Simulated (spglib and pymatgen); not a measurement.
Here is the system:

```
CELL_PARAMETERS angstrom
      0.00000     5.26654     5.26654
      5.26654     0.00000     5.26654
      5.26654     5.26654     0.00000
ATOMIC_POSITIONS crystal
  Co 0.75000 0.75000 0.75000
  Co 0.25000 0.25000 0.25000
  Co 0.61927 0.61927 0.14219
  Co 0.38073 0.38073 0.85781
  Co 0.38073 0.85781 0.38073
  Co 0.61927 0.14219 0.61927
  Co 0.61927 0.61927 0.61927
  Co 0.38073 0.38073 0.38073
  Co 0.85781 0.38073 0.38073
  Co 0.14219 0.61927 0.61927
  Co 0.00000 0.00000 0.34502
  Co 0.00000 0.00000 0.65498
  Co 0.34502 0.65498 0.00000
  Co 0.65498 0.34502 0.00000
  Co 0.34502 0.00000 0.00000
  Co 0.65498 0.00000 0.00000
  Co 0.00000 0.34502 0.65498
  Co 0.00000 0.65498 0.34502
  Co 0.00000 0.34502 0.00000
  Co 0.00000 0.65498 0.00000
  Co 0.65498 0.00000 0.34502
  Co 0.34502 0.00000 0.65498
  B  0.71973 0.71973 0.28027
  B  0.28027 0.28027 0.71973
  B  0.28027 0.71973 0.71973
  B  0.71973 0.28027 0.28027
  B  0.71973 0.28027 0.71973
  B  0.28027 0.71973 0.28027
  Sb 0.00000 0.00000 0.00000
```

Problem. Find the space group, the conventional cell and the occupied Wyckoff positions.

Solution. Cubic, point group m-3m, Pearson symbol cF116; the primitive cell holds 29 atoms. Sites, in one of the equivalent choices of origin:

Space group Fm-3m (No. 225); a = b = c = 10.533 Å, α = β = γ = 90.00°

```json
[
 {"atom": "Co", "site": "8c", "symmetry": "-43m", "x": "0.2500", "y": "0.2500", "z": "0.2500"},
 {"atom": "Co", "site": "32f", "symmetry": ".3m", "x": "0.3807", "y": "0.3807", "z": "0.3807"},
 {"atom": "Co", "site": "48h", "symmetry": "m.m2", "x": "0.0000", "y": "0.1725", "z": "0.1725"},
 {"atom": "B", "site": "24e", "symmetry": "4m.m", "x": "0.0000", "y": "0.0000", "z": "0.2803"},
 {"atom": "Sb", "site": "4a", "symmetry": "m-3m", "x": "0.0000", "y": "0.0000", "z": "0.0000"}
]
```

The structure is the DFT-relaxed one (GGA, GGA+U or r2SCAN) of Materials Project entry mp-1194407. Worked out with spglib and pymatgen to 0.01 Å.
